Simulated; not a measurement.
Worked example: self-consistent single point of a (100) slab of KNbO3 (cut from a parent of space group no. 221; 10 atoms in the cell) in the unnamed code

Computed with LDA (PW92), PAW files made with PBE (plane waves; the unnamed code).

Input:

Input for a build of the unnamed code from before 0.2:
```yaml
# KNbO3
crystal:
  lattice:
    - [4.044491, 0.000000, 0.000000]
    - [0.000000, 4.044491, 0.000000]
    - [0.000000, 0.000000, 22.043800]
  atoms:
    - { symbol: K, position: [0.000000, 0.000000, 0.454305] }
    - { symbol: K, position: [0.000000, 0.000000, 0.637086] }
    - { symbol: Nb, position: [0.500000, 0.500000, 0.362914] }
    - { symbol: Nb, position: [0.500000, 0.500000, 0.545695] }
    - { symbol: O, position: [0.500000, 0.500000, 0.454305] }
    - { symbol: O, position: [0.000000, 0.500000, 0.362914] }
    - { symbol: O, position: [0.500000, 0.000000, 0.362914] }
    - { symbol: O, position: [0.500000, 0.500000, 0.637086] }
    - { symbol: O, position: [0.000000, 0.500000, 0.545695] }
    - { symbol: O, position: [0.500000, 0.000000, 0.545695] }
kpoints:
  mp_grid: { grid: [7, 7, 1] }
hamiltonian:
  xc: lda
  pseudopotentials: { paw: { folder: ./paw }, kind: paw }
scf:
  occupations: { method: fermi_dirac, width: 0.01 Ry }
output:
  forces: true
  eigenvalues: true
  stress: true
```

Log, with long lists cut:

```
WARN basis.ecutwfc = 420 eV, the default
WARN dft: RAYON_NUM_THREADS=1 ignored (pool sized by the plan → 1); use --threads N
scf.n_bands auto-derived: 51 (N_el = 80.0; filled up to band 40; 50 by the electrons, moments and atoms)
Pseudopotentials: kind: paw
Pseudopotential: K, paw, valence charge 9
Pseudopotential: Nb, paw, valence charge 13
Pseudopotential: O, paw, valence charge 6
Crystal: 10 atoms, lattice volume = 360.590 Å³
Basis set: ecut = 420 eV, 7081 PW (Γ)
Bands: 51, of which v1, the nominal top of the filled ones, is band 40 counted from 1 (39 counted from 0)
Symmetry: 8 space group operations
Space group: P4mm (ITA 99), of the structure as read, at distance tolerance 7.1e-5 Å
k-points: 10 of 49
PAW frozen core: K, regenerated for the run's functional, and the local potential with it
PAW frozen core: Nb, regenerated for the run's functional, and the local potential with it
PAW frozen core: O, regenerated for the run's functional, and the local potential with it
Initial density: superposition of atomic densities (neutral atoms: chi_scale 0, normalization atom)
Initial wavefunctions: pseudopotential atomic-orbital guess
Eigensolver: davidson
Functional: x = slater, c = lda
SCF iter   1: F=—  HF=-15237.543310 eV  |F-HF|=—  |Δ(HF+E_count)|=         —  Δρ=1.26e-1  dr2=7.69e1  ethr=3.10e-3  ⟨swp⟩=11.0  Hψ=2380  notcnv=0
all-band conjugate gradients solve this SCF's bands
preconditioner: auto → Resta (q_TF=auto, 2.123 Å⁻¹)
SCF iter   2: F=—  HF=-15242.363054 eV  |F-HF|=—  |Δ(HF+E_count)|=    4.82e0  Δρ=2.10e-1  dr2=8.93e2  ethr=3.10e-3  ⟨swp⟩=4.9  Hψ=1522  notcnv=0  defer=40  recentre
preconditioner: auto → LDOS
SCF iter   3: F=—  HF=-15224.886761 eV  |F-HF|=—  |Δ(HF+E_count)|=    1.75e1  Δρ=7.06e-2  dr2=3.31e1  ethr=3.10e-3  ⟨swp⟩=4.8  Hψ=1469  notcnv=0  defer=6
SCF iter   4: F=—  HF=-15222.367573 eV  |F-HF|=—  |Δ(HF+E_count)|=    2.52e0  Δρ=7.52e-2  dr2=9.01e1  ethr=3.10e-3  ⟨swp⟩=3.7  Hψ=1241  notcnv=0  defer=25  recentre
SCF iter   5: F=—  HF=-15218.796593 eV  |F-HF|=—  |Δ(HF+E_count)|=    3.57e0  Δρ=2.20e-2  dr2=9.60e0  ethr=3.10e-3  ⟨swp⟩=6.0  Hψ=1098  notcnv=0  defer=5
SCF iter   6: F=—  HF=-15217.738936 eV  |F-HF|=—  |Δ(HF+E_count)|=    1.06e0  Δρ=1.56e-2  dr2=4.35e0  ethr=3.10e-3  ⟨swp⟩=5.4  Hψ=967  notcnv=0  defer=7
SCF iter   7: F=—  HF=-15217.330506 eV  |F-HF|=—  |Δ(HF+E_count)|=   4.08e-1  Δρ=1.40e-2  dr2=1.89e0  ethr=3.10e-3  ⟨swp⟩=6.0  Hψ=1215  notcnv=0  defer=3
SCF iter   8: F=—  HF=-15217.135542 eV  |F-HF|=—  |Δ(HF+E_count)|=   1.95e-1  Δρ=6.45e-3  dr2=6.30e-1  ethr=2.36e-3  ⟨swp⟩=2.9  Hψ=686  notcnv=0  defer=4
SCF iter   9: F=—  HF=-15217.071298 eV  |F-HF|=—  |Δ(HF+E_count)|=   6.42e-2  Δρ=5.27e-3  dr2=4.55e-1  ethr=7.88e-4  ⟨swp⟩=3.9  Hψ=903  notcnv=0  defer=5
SCF iter  10: F=—  HF=-15217.041348 eV  |F-HF|=—  |Δ(HF+E_count)|=   2.99e-2  Δρ=4.78e-3  dr2=2.53e-1  ethr=5.69e-4  ⟨swp⟩=3.3  Hψ=576  notcnv=0  defer=5
SCF iter  11: F=—  HF=-15217.029784 eV  |F-HF|=—  |Δ(HF+E_count)|=   1.16e-2  Δρ=1.39e-3  dr2=5.21e-2  ethr=3.16e-4  ⟨swp⟩=1.1  Hψ=546  notcnv=0  defer=6
SCF iter  12: F=—  HF=-15217.027068 eV  |F-HF|=—  |Δ(HF+E_count)|=   2.72e-3  Δρ=6.19e-4  dr2=6.69e-3  ethr=6.52e-5  ⟨swp⟩=1.0  Hψ=532  notcnv=0  defer=6
SCF iter  13: F=—  HF=-15217.026575 eV  |F-HF|=—  |Δ(HF+E_count)|=   4.94e-4  Δρ=2.89e-4  dr2=2.13e-3  ethr=8.37e-6  ⟨swp⟩=1.5  Hψ=526  notcnv=0  defer=6
SCF iter  14: F=—  HF=-15217.026462 eV  |F-HF|=—  |Δ(HF+E_count)|=   1.12e-4  Δρ=5.67e-5  dr2=7.62e-5  ethr=2.66e-6  ⟨swp⟩=1.1  Hψ=505  notcnv=0  defer=6
SCF iter  15: F=—  HF=-15217.026703 eV  |F-HF|=—  |Δ(HF+E_count)|=   2.40e-4  Δρ=9.56e-6  dr2=1.62e-6  ethr=9.52e-8  ⟨swp⟩=2.0  Hψ=601  notcnv=0  defer=6
SCF iter  16: F=-15217.026703 eV  HF=-15217.026703 eV  |F-HF|=5.83e-9  |Δ(HF+E_count)|=   1.30e-7  Δρ=2.07e-6  dr2=2.26e-8  ethr=1.25e-10  ⟨swp⟩=16.4  Hψ=3069  notcnv=0
SCF 1 converged in 16 iterations: F = -15217.026703 eV  dr2 = 2.26e-8
SCF converged after 16 iterations
Free energy (F): -15217.026703 eV
Harris-Foulkes:  -15217.026703 eV  (|F-HF|=5.83e-9)
Internal energy: -15216.901618 eV  (E = F + TS)
E sigma→0 (E₀):  -15216.964161 eV
Entropy (-TS):   -0.125085 eV (-12.508 meV/atom)
Fermi energy:    0.416013 eV
--- Per-component energies (eV) ---
  E_band       = -1142.526192
  E_kinetic    = 2242.367659
  E_local      = -58676.939830  (includes V_loc(G=0)·N_el)
  E_nonlocal   = 543.947061
  E_hartree    = 28286.930054
  E_xc         = -1013.208764
  E_vxc        = -1265.106848  (∫ρ·V_xc dr)
  E_paw        = -8336.273771  (= ΣΔE_a)
  E_vpaw       = -560.656891  (= ΣTr[D̂ρ^β])
  E_aug_tail   = 0.004663  (compensation charges beyond the density's cutoff)
  E_ewald      = 21734.323394
  E_core_change = 1.947916  (= ΣΔE_core)
  E_smearing   = -0.125085  (= −TS)
  E_closure    = -0.000000  (closes the sum)
  Σ components = -15217.026703   (vs F -15217.026703, Δ=0.00e0)
--- Forces (eV/Å), atoms counted from 1 ---
  atom   1  K      0.00000000     0.00000000     0.29592217
  atom   2  K     -0.00000000     0.00000000     0.01982228
  atom   3  Nb    -0.00000000     0.00000000     5.62244792
  atom   4  Nb     0.00000000     0.00000000     5.32860266
  atom   5  O      0.00000000     0.00000000    -4.25405393
  atom   6  O     -0.00000000     0.00000000    -1.10521023
  atom   7  O     -0.00000000     0.00000000    -1.10521023
  atom   8  O     -0.00000000     0.00000000    -3.28287581
  atom   9  O      0.00000000     0.00000000    -0.75968378
  atom  10  O      0.00000000     0.00000000    -0.75968378
  max |Σ_I F_I| component: 7.73e-5 eV/Å
--- Stress (GPa, compression-positive) ---
       -5.564056       0.000000      -0.000000
        0.000000      -5.564056       0.000000
       -0.000000       0.000000      -5.494523
  P = ⅓ Tr σ = -5.5409 GPa (-55.409 kbar)
  The stress holds the Pulay correction. Without it, at fixed plane waves, as pw.x and ABINIT print it: P = -5.7067 GPa
--- Band table (eV; the first three rows and the last of 10) ---
  k-point 0: bands = ["-56.3115", "-54.5425", "-32.5133", "-32.3611", "-32.3611", "-30.7246", "-30.6909", "-30.6909", "-27.7236", "-27.1461", "-18.0472", "-17.6905", "-17.2349", "-16.6612", "-16.2898", "-14.5266", "-11.4813", "-11.4813", "-11.3880", [...]
  k-point 1: bands = ["-56.3113", "-54.5423", "-32.5124", "-32.3821", "-32.3604", "-30.7234", "-30.7133", "-30.6901", "-27.7201", "-27.1434", "-17.9678", "-17.5958", "-17.2369", "-16.5813", "-16.1989", "-14.5414", "-11.4742", "-11.4721", "-11.3976", [...]
  k-point 2: bands = ["-56.3108", "-54.5417", "-32.5104", "-32.4285", "-32.3586", "-30.7629", "-30.7208", "-30.6882", "-27.7124", "-27.1372", "-17.8933", "-17.2776", "-17.2192", "-16.4967", "-15.8653", "-14.5746", "-11.4569", "-11.4512", "-11.4185", [...]
  k-point 9: bands = ["-56.3092", "-54.5400", "-32.5046", "-32.4605", "-32.4604", "-30.7961", "-30.7958", "-30.7140", "-27.6942", "-27.1216", "-17.2154", "-16.8830", "-16.8673", "-15.5218", "-15.4975", "-14.5163", "-11.6160", "-11.5949", "-11.5316", [...]
```

The run converged in 16 iterations.

The starting cell comes from a database of computed structures (which also holds hypothetical and non-ambient phases and stackings), without a prior relaxation at this level. The slab is cut from that crystal, and its faces are unrelaxed. Its lattice was rescaled in the plane by a random factor within 2.5 % of one. Spin polarisation is off. The two faces of this cut differ, and no dipole correction was used. Forces in this geometry exceed 1 eV/Å.
